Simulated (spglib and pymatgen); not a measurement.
```yaml
crystal:
  lattice:
    - [2.38333, 1.37602, 4.30230]
    - [-2.38333, 1.37602, 4.30230]
    - [0.00000, -2.75203, 4.30230]
  atoms:
    - { symbol: Ni, position: [0.00000, 0.00000, 0.00000] }
    - { symbol: Ni, position: [0.50000, 0.50000, 0.50000] }
    - { symbol: F, position: [0.25000, 0.61579, 0.88421] }
    - { symbol: F, position: [0.75000, 0.38421, 0.11579] }
    - { symbol: F, position: [0.88421, 0.25000, 0.61579] }
    - { symbol: F, position: [0.11579, 0.75000, 0.38421] }
    - { symbol: F, position: [0.61579, 0.88421, 0.25000] }
    - { symbol: F, position: [0.38421, 0.11579, 0.75000] }
```

Q: Compute the reciprocal basis b1, b2, b3 (a_i·b_j = 2π δ_ij).

A: rows in 1/Å:
```
 1.3182   0.7610   0.4868
-1.3182   0.7610   0.4868
 0.0000  -1.5221   0.4868
```

Zone volume 2.930 Å⁻³.

Q: Reduce the Γ-centred 8×8×8 Monkhorst–Pack mesh by symmetry and time reversal: how many points are left?

A: 65 of 512.

Structure: Materials Project mp-561428, relaxed with DFT. Worked out with spglib and pymatgen to 0.01 Å.
